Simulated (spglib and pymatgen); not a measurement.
Film: PtRh3, I4/mmm (No. 139), a = b = 3.8383 Å, c = 7.6893 Å, α = β = γ = 90.00°.

Substrate: AlN, P6₃mc (No. 186), a = b = 3.1286 Å, c = 5.0170 Å, α = β = 90.00°, γ = 120.00°; face (001).

**Question.** How well do low-index faces of PtRh3 match AlN (001)? Give a small common cell within about 3 % in length and 1 % in angle.

**Answer.** This is not unique; one that fits is lattice matching after Zur and McGill, cells up to 250 Å², about 3 % in length and 1 % in angle, strain as put on the film; geometry alone, chemistry at the interface ignored.

```json
[
 {"film face": "(001)", "film meshes": "8", "substrate meshes": "14", "area (Å²)": "118.7", "side 1 (Å)": "5.42", "side 2 (Å)": "21.90", "angle (°)": "90.0", "strain 1 (%)": "-0.2", "strain 2 (%)": "+0.9"},
 {"film face": "(100)", "film meshes": "6", "substrate meshes": "21", "area (Å²)": "178.0", "side 1 (Å)": "11.28", "side 2 (Å)": "16.26", "angle (°)": "76.1", "strain 1 (%)": "-2.0", "strain 2 (%)": "+2.6"},
 {"film face": "(110)", "film meshes": "4", "substrate meshes": "10", "area (Å²)": "84.8", "side 1 (Å)": "5.42", "side 2 (Å)": "15.64", "angle (°)": "90.0", "strain 1 (%)": "-0.2", "strain 2 (%)": "+1.7"},
 {"film face": "(101)", "film meshes": "6", "substrate meshes": "12", "area (Å²)": "101.7", "side 1 (Å)": "9.39", "side 2 (Å)": "10.84", "angle (°)": "90.0", "strain 1 (%)": "-0.3", "strain 2 (%)": "+3.1"}
]
```

AlN: The structure is the DFT-relaxed one (GGA, GGA+U or r2SCAN) of Materials Project entry mp-661.

Structure: Materials Project mp-974376, relaxed with DFT. By spglib and pymatgen, symprec 0.01 Å.
